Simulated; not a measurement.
Defect: F vacancy in KCaF3 (P2_1/m), charge state +1. Computed with PBE, PAW (plane waves to 420 eV).

Cell of 80 host sites held at the relaxed PBE lattice; the Γ point alone; Fermi-Dirac width 0.01 eV, spin-restricted; finite-size errors left in. Static, classical nuclei. The charge state is imposed; whether it is stable for some Fermi level was not computed. Forms of the defect that were not tried may lie lower.

Image 2 of the converged band (one F atom jumps into the vacancy from a nearby F site), 0.22 eV above the start, with the true forces in eV/Å:

```xyz
79
Lattice="12.421 0.000 0.038 0.000 8.833 0.000 -0.047 0.000 12.611" Properties=species:S:1:pos:R:3:forces:R:3 pbc="T T T"
K      6.229     2.180     2.993    0.0298    0.0022    0.0031
K      6.106     2.221     9.241    0.0045    0.0011    0.0001
K     12.336     2.146     2.890   -0.0094   -0.0041   -0.0134
K     12.373     2.077     9.364   -0.0050    0.0022   -0.0038
K      0.024     6.707     3.293   -0.0060    0.0040   -0.0061
K      0.028     6.650     9.698   -0.0003   -0.0013   -0.0014
K      6.176     6.677     3.358    0.0308   -0.0045    0.0022
K      6.260     6.631     9.760    0.0021   -0.0009    0.0051
K      3.191     2.094     6.170    0.0099    0.0032    0.0041
K      3.121     2.162    12.334    0.0079    0.0011   -0.0105
K      9.204     2.060     6.226    0.0004    0.0044   -0.0132
K      9.353     2.193    12.371   -0.0003    0.0090    0.0061
K      3.027     6.644     0.170    0.0012    0.0046   -0.0022
K      3.126     6.773     6.663   -0.0033   -0.0036    0.0008
K      9.263     6.668     0.267   -0.0006   -0.0177    0.0078
K      9.214     6.649     6.587    0.0040    0.0014   -0.0042
Ca    -0.010     4.420    -0.051   -0.0058    0.0001    0.0146
Ca    -0.138     4.412     6.436   -0.0201   -0.0003    0.0093
Ca     6.253     4.400     0.016    0.0226    0.0036   -0.0014
Ca     6.188     4.420     6.302    0.0126   -0.0039   -0.0004
Ca    -0.012     0.002     0.006   -0.0002   -0.0036   -0.0002
Ca    -0.010     0.014     6.336    0.0021    0.0054   -0.0074
Ca     6.215     0.011     0.060    0.0063   -0.0044   -0.0038
Ca     6.192    -0.027     6.323    0.0091    0.0053   -0.0006
Ca     3.155     4.337     2.990    0.0383    0.0042   -0.0229
Ca     3.096     4.436     9.442   -0.0003    0.0077   -0.0032
Ca     9.332     4.447     3.155    0.0779   -0.0077    0.0472
Ca     9.246     4.408     9.478    0.0026   -0.0077    0.0076
Ca     3.071     0.010     3.198    0.0026    0.0078    0.0068
Ca     3.091     0.005     9.507    0.0016   -0.0073   -0.0058
Ca     9.333     0.015     3.214   -0.0070   -0.0066    0.0043
Ca     9.265    -0.026     9.505    0.0043    0.0041   -0.0112
F      0.494     2.215     0.113    0.0135   -0.0014   -0.0001
F      0.509     2.253     6.585    0.0086    0.0166   -0.0241
F      6.773     2.205     0.254   -0.0004   -0.0039   -0.0050
F      6.584     2.196     6.472    0.0029    0.0004    0.0011
F      5.718     6.615     6.071   -0.0038   -0.0006    0.0000
F      5.666     6.616    12.551   -0.0052   -0.0005    0.0162
F     11.940     6.619     6.194    0.0210   -0.0103    0.0050
F     11.863     6.629    12.498    0.0091    0.0065   -0.0024
F      2.525     2.248     3.470   -0.0143    0.0188    0.0180
F      2.604     2.223     9.598   -0.0012    0.0024   -0.0016
F      8.975     2.254     3.467   -0.0057   -0.0136   -0.0016
F      8.762     2.191     9.609   -0.0031    0.0002    0.0137
F      3.406     6.561     3.176    0.0059   -0.0065    0.0049
F      3.626     6.641     9.367   -0.0019    0.0022   -0.0012
F      9.818     6.629     3.072    0.0019    0.0239   -0.0146
F      9.787     6.604     9.301    0.0064   -0.0008   -0.0052
F      1.693     4.837    11.170    0.0051   -0.0013    0.0026
F      8.080     4.720     5.025   -0.0002    0.0059    0.0127
F      7.993     4.795    11.318    0.0041    0.0086   -0.0053
F      4.458     3.948     1.320    0.0077   -0.0048   -0.0080
F      4.370     4.071     7.611    0.0026   -0.0057   -0.0012
F     10.617     4.049     1.351    0.0132   -0.0007   -0.0239
F     10.431     4.056     7.550    0.0044   -0.0035    0.0216
F      4.403     0.347     1.401   -0.0106   -0.0010    0.0024
F      4.391     0.276     7.667    0.0002    0.0028   -0.0005
F     10.618     0.362     1.384    0.0059    0.0042   -0.0066
F     10.620     0.354     7.717    0.0010    0.0046    0.0011
F      1.809     8.459     5.040    0.0010   -0.0011    0.0026
F      1.734     8.486    11.277    0.0038    0.0030    0.0048
F      8.023     8.525     5.031    0.0022   -0.0008   -0.0021
F      7.935     8.439    11.305    0.0048   -0.0063    0.0020
F      4.773     4.056     4.519    0.0065   -0.0003   -0.0077
F      4.864     4.042    10.824    0.0051    0.0090   -0.0011
F     11.948     4.283     4.319   -0.3236   -0.0176   -0.0390
F     11.086     4.017    10.754    0.0102    0.0046   -0.0087
F      1.421     4.827     1.680   -0.0161   -0.0181    0.0421
F      1.423     4.923     7.931    0.0062   -0.0140   -0.0102
F      7.512     4.786     1.899    0.0142   -0.0101   -0.0016
F      7.424     4.775     8.169    0.0046    0.0065    0.0056
F      1.303     8.536     1.827    0.0077   -0.0008   -0.0057
F      1.304     8.473     8.157    0.0037    0.0079    0.0020
F      7.516     8.500     1.898   -0.0013    0.0084   -0.0021
F      7.503     8.451     8.128    0.0005   -0.0041    0.0004
F      4.892     0.349     4.497   -0.0100    0.0060    0.0015
F      4.849     0.419    10.869    0.0024   -0.0061    0.0012
F     11.143     0.371     4.540   -0.0023   -0.0075    0.0060
F     11.037     0.348    10.860    0.0010    0.0006    0.0046
```
